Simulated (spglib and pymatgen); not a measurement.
Simulated powder pattern, Cu Kα1, λ = 1.54056 Å (kinematic, ideal powder, no thermal factors, no anomalous dispersion; the 14 strongest lines at most, above 1 %, up to 2θ = 90°):

```tsv
2θ (°)	I/Imax (%)
17.26	29
24.51	87
30.13	52
34.93	25
39.22	98
43.14	100
52.71	35
56.66	35
59.70	7.7
62.65	13
65.52	22
68.32	33
76.45	22
79.09	8.6
```

Q: Pick the candidate that matches the pattern.
(A) Hf2Be17, R-3m, hexagonal axes (No. 166), a = b = 7.4742 Å, c = 10.8951 Å, α = β = 90.00°, γ = 120.00°
(B) CaCu, P2₁/m (No. 11), a = 5.7872 Å, b = 4.1883 Å, c = 19.5581 Å, α = γ = 90.00°, β = 94.56°
(C) Ca5Ir, Pnma (No. 62), a = 7.6603 Å, b = 15.7629 Å, c = 6.7858 Å, α = β = γ = 90.00°
(D) CaBe13, Fm-3c (No. 226), a = b = c = 10.2653 Å, α = β = γ = 90.00°

A: D, CaBe13, Fm-3c (No. 226), a = b = c = 10.2653 Å, α = β = γ = 90.00°

Other candidates: Ca5Ir, DFT-relaxed, Materials Project mp-570356; CaCu, DFT-relaxed, Materials Project mp-30471; Hf2Be17, DFT-relaxed, Materials Project mp-1105643.

Coordinates from mp-1845 of the Materials Project (computed, not measured). (spglib and pymatgen; tolerance 0.01 Å.)
